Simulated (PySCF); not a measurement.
Gas-phase reaction: 2 SiH₂(NH₂)₂ → Si(NH₂)₄ + SiH₄

Energies from PySCF (xtb for GFN2), thermal terms from the rigid-rotor harmonic-oscillator model, ideal gas at 1 bar. † marks an energy on the PBE0/def2-TZVP geometry and frequencies; other levels use their own. MP2 and CCSD(T) freeze the core. 6-31G* has spherical d functions here. All species are closed-shell singlets. B3LYP is the form with VWN-RPA correlation. SiH₂(NH₂)₂, Si(NH₂)₄: computed as isolated molecules; such fragments, hydroxides, amides, oligomers or adducts are transient or little studied in the gas. MP2 isn't extrapolated to the basis-set limit. CCSD(T) isn't extrapolated to the basis-set limit.

```json
[
 {"level": "B3LYP/6-31G*", "ΔH°(298 K), kJ": "-38"},
 {"level": "BLYP/def2-TZVP†", "ΔH°(298 K), kJ": "-30"},
 {"level": "CCSD(T)/def2-SVP†", "ΔH°(298 K), kJ": "?"},
 {"level": "GFN2-xTB", "ΔH°(298 K), kJ": "?"},
 {"level": "HF/def2-TZVP†", "ΔH°(298 K), kJ": "-33"},
 {"level": "MP2/def2-TZVPP†", "ΔH°(298 K), kJ": "?"}
]
```

Question: Fill in the missing entries.

Answer: 
- CCSD(T)/def2-SVP†, ΔH°(298 K), kJ: -41
- GFN2-xTB, ΔH°(298 K), kJ: 32
- MP2/def2-TZVPP†, ΔH°(298 K), kJ: -40
